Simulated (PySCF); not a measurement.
Constitutional and geometric isomers with formula C5H8. Isolated molecules, 0 K electronic values unless said otherwise. One relaxed conformer stands for each flexible species; it need not be the lowest. Strings in code marks are SMILES.

The HOMO from two functionals at the same geometries (B3LYP-D3(BJ)/def2-TZVP), both in PySCF: PBE-D3(BJ)/def2-TZVP and B3LYP-D3(BJ)/def2-TZVP. B3LYP has the VWN-RPA correlation part, as in Gaussian. 

| species | PBE-D3(BJ)/def2-TZVP (eV) | B3LYP-D3(BJ)/def2-TZVP (eV) |
|---|---|---|
| `C=C1C[C@@H]1C` | -6.25 | -7.15 |
| `C[C@@H]1C=CC1` | -6.04 | -6.93 |
| `C1CC12CC2` | -6.50 | -7.50 |
| `CCC1=CC1` (C–C–C–C torsion 0°) | -5.69 | -6.62 |

Over these rows, drawn at random from the members with no instability flagged (it was tested for open shells, ions and some series alone), PBE minus B3LYP-D3(BJ): mean +0.93 eV, from +0.89 eV to +1.01 eV.
